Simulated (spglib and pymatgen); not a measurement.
```cif
data_Cu2In2Se8Sn2
_chemical_formula_sum 'In2 Cu2 Sn2 Se8'
_space_group_name_H-M_alt 'I-4'
_space_group_IT_number 82
_space_group_name_Hall 'I -4'
_cell_length_a 5.90024
_cell_length_b 5.90024
_cell_length_c 11.48176
_cell_angle_alpha 90.000
_cell_angle_beta 90.000
_cell_angle_gamma 90.000
loop_
_atom_site_label
_atom_site_type_symbol
_atom_site_symmetry_multiplicity
_atom_site_Wyckoff_symbol
_atom_site_fract_x
_atom_site_fract_y
_atom_site_fract_z
_atom_site_occupancy
In1 In 2 c 0.00000 0.50000 0.25000 1
Cu1 Cu 2 d 0.50000 0.00000 0.25000 1
Sn1 Sn 2 b 0.00000 0.00000 0.50000 1
Se1 Se 8 g 0.27619 0.24474 0.37659 1
```

Task: State what symmetry allows for the dielectric, piezoelectric and elastic tensors.

Result: 
| Property | Result |
|---|---|
| Point group | -4 |
| Centre of inversion | no |
| Chiral (Sohncke) group | no |
| Spontaneous polarisation | forbidden |
| Dielectric tensor | 2 independent; non-zero ε11, ε22, ε33 |
| Piezoelectric tensor | 4 independent; non-zero d14, d15, d24, d25, d31, d32, d36 |
| Elastic tensor | 7 independent; non-zero C11, C12, C13, C16, C22, C23, C26, C33, C44, C55, C66 |

(Cartesian frame: a along x, b in the xy plane; Voigt indices.)

Structure: Materials Project mp-1224129, relaxed with DFT. Analysis: spglib and pymatgen, 0.01 Å.
